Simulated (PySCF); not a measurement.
Gas-phase reaction: SnBr4 + 2 F → SnF2 + 2 Br2

Energies from PySCF (xtb for GFN2), thermal terms from the rigid-rotor harmonic-oscillator model, ideal gas at 1 bar. † marks an energy on the PBE0/def2-TZVP geometry and frequencies; other levels use their own. Open shells (unrestricted): F (multiplicity 2, electronic degeneracy 6); the rest are closed-shell singlets. GFN2 has no spin-polarisation term. Spin-orbit splitting is ignored; it lowers the true energy and changes the entropy of F. B3LYP is the form with VWN-RPA correlation. Sn: scalar-relativistic def2 core potential, no spin-orbit coupling. Br: all electrons, no relativistic terms. The harmonic model lacks anharmonicity and excited electronic states, which grow with temperature; levels with a mode under 35 cm⁻¹ are left out. Soft modes under 120 cm⁻¹ make the harmonic entropy rough for SnBr4.

ΔH° and ΔS° at 298 K: B3LYP/def2-TZVP† -333 kJ, 37 J/K; BLYP/def2-TZVP† -403 kJ, 37 J/K; GFN2-xTB -468 kJ, 30 J/K; M06-2X/def2-TZVP† -265 kJ, 37 J/K; PBE/def2-SVP -341 kJ, 35 J/K.

With the heat capacities included, give log10 K (1 bar) at 800, 1200, 1400, 1600, 2000 K from B3LYP/def2-TZVP†, BLYP/def2-TZVP†, GFN2-xTB, M06-2X/def2-TZVP†, PBE/def2-SVP.


| T (K) | B3LYP/def2-TZVP† | BLYP/def2-TZVP† | GFN2-xTB | M06-2X/def2-TZVP† | PBE/def2-SVP |
|---|---|---|---|---|---|
| 800 | 23.3 | 27.8 | 31.8 | 18.8 | 23.7 |
| 1200 | 15.7 | 18.8 | 21.3 | 12.8 | 16.0 |
| 1400 | 13.6 | 16.2 | 18.3 | 11.0 | 13.8 |
| 1600 | 11.9 | 14.2 | 16.0 | 9.7 | 12.1 |
| 2000 | 9.5 | 11.4 | 12.8 | 7.8 | 9.7 |
